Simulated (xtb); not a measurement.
SiH₂I₂, SMILES I[SiH2]I. All values are semi-empirical tight-binding results from xtb (GFN2-xTB unless named), good for trends rather than for accurate numbers. Coordinates come from a GFN2-xTB optimisation. The isomer is the one that the SMILES or the coordinates give; other isomers of the formula were not compared.

Optimised geometry:

```xyz
5

Si     0.0000     0.0000     1.2171
I      2.0084     0.0000    -0.1982
I     -2.0084     0.0000    -0.1982
H      0.0000     1.2263     1.9836
H      0.0000    -1.2263     1.9836
```

point group as xtb finds it: C2v
orbital gap: 5.09 eV
zero-point energy: 11.8 kcal/mol
G − E(el) at 298.15 K (modified RRHO): -8.0 kcal/mol
static polarisability (D4 model): 93.7 bohr³
solvation energy, GFN2-xTB/ALPB(water): -2.6 kcal/mol
solvation energy, GFN2-xTB/ALPB(dmso): -8.9 kcal/mol

Q: Give the atomic charges and the Wiberg bond orders between heavy atoms. (The exact figures need the calculation; the answer reports its results.)

A: charges (e) Si1 0.51, I2 -0.17, I3 -0.17, H4 -0.08, H5 -0.08. Bond orders Si1–I2 1.09, Si1–I3 1.09.
